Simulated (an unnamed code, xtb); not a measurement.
Stretching the Mg1–I3 bond in FIMg (SMILES [F][Mg][I]) (multiplicity 1 held, fragments rigid). Energies count from the point at 2.532 Å.
Geometry at that point (charge 0, multiplicity 1):
```xyz
3

Mg     0.00000     0.00000    -1.60063
F      0.00000     0.00000    -3.35144
I      0.00000     0.00000     0.93152
```

Restricted levels (R-, RO-) in cc, def2 and unpolarised 6-31G sets keep to the state of the molecule at rest. Unrestricted levels (U-) break spin symmetry where that is lower. Active spaces are followed from a long bond inwards. Curves can end on different states.

Cores are frozen in the correlated methods. Filled d and f shells under p-block atoms count as core.

Run with the unnamed code (Gaussian basis) for Hartree–Fock, density functionals and correlated methods; xtb for the GFN methods.  In def2 rows elements past Kr take small-core potentials, without spin–orbit coupling. The GFN methods have no spin term and hold the electronic entropy of 300 K.

| level | energy at R = 8.103 Å (kJ/mol) |
|---|---|
| GFN2-xTB | 268.7 |
| R-B3LYP/def2-TZVPPD | 402.5 |
| U-B3LYP/def2-TZVPPD | 334.1 |
| U-wB97X-V/def2-TZVPPD | ? |
| U-MP2/def2-TZVPPD | 348.3 |
| U-CCSD/def2-TZVPPD | 337.9 |
| U-CCSD(T)/def2-TZVPPD | 343.5 |
| FIC-NEVPT4(SD) on CASSCF(6,4)/def2-TZVPPD | 342.7 |
| FIC-MRCISD+Q on CASSCF(6,4)/def2-TZVPPD | 340.6 |

Q: What belongs in the gaps?

A: 
- U-wB97X-V/def2-TZVPPD, energy at R = 8.103 Å (kJ/mol): 358.3

Doubts at one or more of the structures used: a restricted determinant that unrestricted orbitals would lower (R-B3LYP/def2-TZVPPD); a spin-contaminated determinant (U-B3LYP/def2-TZVPPD, U-wB97X-V/def2-TZVPPD, U-MP2/def2-TZVPPD, U-CCSD/def2-TZVPPD, U-CCSD(T)/def2-TZVPPD); active orbitals that take no part (FIC-NEVPT4(SD) on CASSCF(6,4)/def2-TZVPPD, FIC-MRCISD+Q on CASSCF(6,4)/def2-TZVPPD).

The unnamed code is a first-principles code.
